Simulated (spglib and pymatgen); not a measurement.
Space group Fm-3m (No. 225); a = b = c = 8.3176 Å, α = β = γ = 90.00°

```tsv
atom	site	symmetry	x	y	z
Zr	4b	m-3m	0.5000	0.5000	0.5000
Cr	4a	m-3m	0.0000	0.0000	0.0000
F	24e	4m.m	0.0000	0.0000	0.2544
```

**Question.** Decompose the zone-centre vibrations into irreducible representations and say which are IR or Raman active.

**Answer.** Point group m-3m, 8 atoms in the primitive cell, 24 modes. Γ = A1g + Eg + T1g + T2g + 4T1u + T2u. Acoustic: T1u. IR active: 3T1u. Raman active: A1g + Eg + T2g. Silent: T1g + T2u. (Labels as in phonopy's character tables, standard setting.)

Coordinates from mp-555506 of the Materials Project (computed, not measured). By spglib and pymatgen, symprec 0.01 Å.
